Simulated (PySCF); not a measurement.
Gas-phase reaction: N2 + 2 H2SiNH + 2 SiCl2 + 5 H2 = 4 SiH2ClNH2

Method: PySCF energies (xtb for GFN2) plus ideal-gas RRHO corrections (1 bar). † marks an energy on the PBE0/def2-TZVP geometry and frequencies; other levels use their own. MP2 and CCSD(T) freeze the core. All species are closed-shell singlets. B3LYP is the form with VWN-RPA correlation. H2SiNH, SiH2ClNH2: computed as isolated molecules; such fragments, hydroxides, amides, oligomers or adducts are transient or little studied in the gas. MP2 isn't extrapolated to the basis-set limit; its ΔH°(298 K) is -939.5 kJ in def2-SVP and -978.6 kJ in def2-TZVPP. CCSD(T) isn't extrapolated to the basis-set limit; its ΔH°(298 K) is -894.2 kJ in def2-SVP and -948.2 kJ in def2-TZVPP. The harmonic model lacks anharmonicity and excited electronic states, which grow with temperature; levels with a mode under 35 cm⁻¹ are left out. Internal rotation in SiH2ClNH2 is treated as a harmonic vibration of one conformer, which makes the entropy rough. Warning, large T1 diagnostic: H2SiNH (CCSD(T)/def2-SVP†).

```json
[
 {"level": "B3LYP/def2-TZVP†", "ΔE electronic, kJ": "-1021", "ΔH°(298 K), kJ": "-904", "ΔS°(298 K), J/K": "-722", "ΔG°(2500 K), kJ": "915"},
 {"level": "BLYP/def2-TZVP†", "ΔE electronic, kJ": "-892", "ΔH°(298 K), kJ": "-774", "ΔS°(298 K), J/K": "-722", "ΔG°(2500 K), kJ": "1044"},
 {"level": "CCSD(T)/def2-SVP†", "ΔE electronic, kJ": "-1012", "ΔH°(298 K), kJ": "-894", "ΔS°(298 K), J/K": "-722", "ΔG°(2500 K), kJ": "924"},
 {"level": "CCSD(T)/def2-TZVPP†", "ΔE electronic, kJ": "-1066", "ΔH°(298 K), kJ": "-948", "ΔS°(298 K), J/K": "-722", "ΔG°(2500 K), kJ": "870"},
 {"level": "GFN2-xTB", "ΔE electronic, kJ": "-1169", "ΔH°(298 K), kJ": "-1047", "ΔS°(298 K), J/K": "-705", "ΔG°(2500 K), kJ": "705"},
 {"level": "MP2/def2-TZVPP†", "ΔE electronic, kJ": "-1096", "ΔH°(298 K), kJ": "-979", "ΔS°(298 K), J/K": "-722", "ΔG°(2500 K), kJ": "840"},
 {"level": "PBE/def2-SVP", "ΔE electronic, kJ": "-1040", "ΔH°(298 K), kJ": "-927", "ΔS°(298 K), J/K": "-727", "ΔG°(2500 K), kJ": "896"},
 {"level": "PBE0/def2-SVP†", "ΔE electronic, kJ": "-1166", "ΔH°(298 K), kJ": "-1049", "ΔS°(298 K), J/K": "-722", "ΔG°(2500 K), kJ": "769"},
 {"level": "LDA/def2-TZVP†", "ΔE electronic, kJ": "-1248", "ΔH°(298 K), kJ": "-1130", "ΔS°(298 K), J/K": "-722", "ΔG°(2500 K), kJ": "688"},
 {"level": "ωB97M-V/def2-TZVP†", "ΔE electronic, kJ": "-1087", "ΔH°(298 K), kJ": "-969", "ΔS°(298 K), J/K": "-722", "ΔG°(2500 K), kJ": "849"},
 {"level": "ωB97X-V/def2-TZVP†", "ΔE electronic, kJ": "-1149", "ΔH°(298 K), kJ": "-1032", "ΔS°(298 K), J/K": "-722", "ΔG°(2500 K), kJ": "786"}
]
```
ΔH° is lowest at LDA/def2-TZVP† and highest at BLYP/def2-TZVP†. No reference value is set beside these.
